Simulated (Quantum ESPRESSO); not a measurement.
# Quadrupole interaction in Ba3MoO6

```
CELL_PARAMETERS angstrom
      0.00000     4.48893     4.48893
      4.48893     0.00000     4.48893
      4.48893     4.48893     0.00000
ATOMIC_POSITIONS crystal
  Ba 0.25000 0.25000 0.25000
  Ba 0.75000 0.75000 0.75000
  Ba 0.50000 0.50000 0.50000
  Mo 0.00000 0.00000 0.00000
  O  0.78274 0.21726 0.21726
  O  0.21726 0.78274 0.78274
  O  0.21726 0.78274 0.21726
  O  0.78274 0.21726 0.78274
  O  0.21726 0.21726 0.78274
  O  0.78274 0.78274 0.21726
```
The geometry is a computed Materials Project entry, not a measured one. It is Ba3MoO6 in Fm-3m; whether this form has been observed was not checked. Stability against distortions was not tested. Forces on the atoms reach 0.48 eV/Å at this level. The run has no spin polarisation.

Computed: field gradients by PBE PAW (JTH datasets; density from pw.x of a modified build of Quantum ESPRESSO, gradients reconstructed from it by a script), 22.5 Ha, k-mesh 5×5×5 through Γ.

| site | site symmetry | Vzz (10²¹ V/m²) | η_Q | ∣C_Q∣ (MHz) |
|---|---|---|---|---|
| Ba1 (atoms 1, 2) | -43m | 0 | – | 0 (¹³⁷Ba) |
| Ba2 (atom 3) | m-3m | 0 | – | 0 (¹³⁷Ba) |
| Mo (atom 4) | m-3m | 0 | – | 0 (⁹⁵Mo) |
| O (atoms 5, 6, 7, 8, 9, 10) | 4mm | -1.61 | 0.00 | 1.00 (¹⁷O) |

Quadrupole moments taken as inputs (sizes, barn, from the tables of PySCF and pymatgen): ¹³⁷Ba 0.245, ⁹⁵Mo 0.022, ¹⁷O 0.0256.

Principal values are ordered |Vxx| ≤ |Vyy| ≤ |Vzz|, η = (Vxx − Vyy)/Vzz, and C_Q = eQVzz/h is given by its size. Cores are frozen. Against all-electron runs on small test molecules, this scheme's |Vzz| missed by −2 to +6 % on O.
